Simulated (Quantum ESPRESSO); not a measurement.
## Electric field gradients in Sr$_{2}$H$_{3}$I (changed cell)

```
CELL_PARAMETERS angstrom
      4.24273     0.00000     0.00000
     -2.12137     3.67431     0.00000
      0.00000     0.00000     7.68275
ATOMIC_POSITIONS crystal
  Sr 0.66667 0.33333 0.67345
  Sr 0.33333 0.66667 0.32655
  H  0.00000 0.00000 0.50000
  H  0.66667 0.33333 0.35725
  H  0.33333 0.66667 0.64275
  I  0.00000 0.00000 0.00000
```
The cell was made here from a computed Materials Project entry: Sr1 and its equivalents moved by 0.04 Å along (0.00, 0.00, -1.00), space group kept. The parent is Sr2H3I in P-3m1; whether this form has been observed was not checked. Stability against distortions was not tested.

Principal values are ordered |Vxx| ≤ |Vyy| ≤ |Vzz|, η = (Vxx − Vyy)/Vzz, and C_Q = eQVzz/h is given by its size. Cores are frozen. Sr, I had no test against all-electron runs. Spin–orbit coupling is left out, a limit on I.

Quadrupole moments taken as inputs (sizes, barn, from the tables of PySCF and pymatgen): ⁸⁷Sr 0.305, ²H 0.00286, ¹²⁷I 0.696.

Q: What do the calculations give at each independent site (field gradients by a PBE PAW density (pw.x of a modified build of Quantum ESPRESSO, JTH datasets) with the all-electron reconstruction of Petrilli and co-workers, 30 Ha, k-mesh 6×6×3 through Γ)?

A: 
```json
[
 {"site": "Sr (atoms 1, 2)", "site symmetry": "3m", "Vzz (10²¹ V/m²)": "2.80", "η_Q": "0.00", "∣C_Q∣ (MHz)": "20.7 (⁸⁷Sr)"},
 {"site": "H1 (atom 3)", "site symmetry": "-3m", "Vzz (10²¹ V/m²)": "under 0.2", "η_Q": "–", "∣C_Q∣ (MHz)": "under 0.013 (²H)"},
 {"site": "H2 (atoms 4, 5)", "site symmetry": "3m", "Vzz (10²¹ V/m²)": "under 0.2", "η_Q": "–", "∣C_Q∣ (MHz)": "under 0.013 (²H)"},
 {"site": "I (atom 6)", "site symmetry": "-3m", "Vzz (10²¹ V/m²)": "12.63", "η_Q": "0.00", "∣C_Q∣ (MHz)": "213 (¹²⁷I)"}
]
```
